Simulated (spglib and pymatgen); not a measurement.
The cell below is in an arbitrary setting: basis, origin, orientation and order of atoms are not standard.

```yaml
crystal:
  lattice:
    - [2.34028, 8.55902, 1.90625]
    - [-3.54876, 1.71515, 0.98531]
    - [-2.97763, 0.71189, 4.78873]
  atoms:
    - { symbol: Mn, position: [0.16100, 0.74818, 0.56859] }
    - { symbol: Mn, position: [0.16164, 0.74786, 0.06859] }
    - { symbol: Nd, position: [0.45998, 0.09869, 0.56859] }
    - { symbol: Nd, position: [0.86266, 0.39735, 0.06859] }
    - { symbol: Si, position: [0.30908, 0.17414, 0.06859] }
    - { symbol: Si, position: [0.73340, 0.46198, 0.56859] }
    - { symbol: Si, position: [0.58924, 0.03406, 0.06859] }
    - { symbol: Si, position: [0.01356, 0.32190, 0.56859] }
```

**Question.** Determine the space group and list the independent atoms.

**Answer.** Orthorhombic, point group mmm, Pearson symbol oS16; the primitive cell holds 8 atoms. Sites, in one of the equivalent choices of origin:

Space group Cmcm (No. 63); a = 4.063 Å, b = 17.691 Å, c = 3.975 Å, α = β = γ = 90.00°

| atom | site | symmetry | x | y | z |
|---|---|---|---|---|---|
| Nd | 4c | m2m | 0.0000 | 0.1007 | 0.2500 |
| Mn | 4c | m2m | 0.0000 | 0.2498 | 0.7500 |
| Si | 4c | m2m | 0.0000 | 0.3239 | 0.2500 |
| Si | 4c | m2m | 0.0000 | 0.4640 | 0.2500 |

The structure is the DFT-relaxed one (GGA, GGA+U or r2SCAN) of Materials Project entry mp-9527. Analysis: spglib and pymatgen, 0.01 Å.
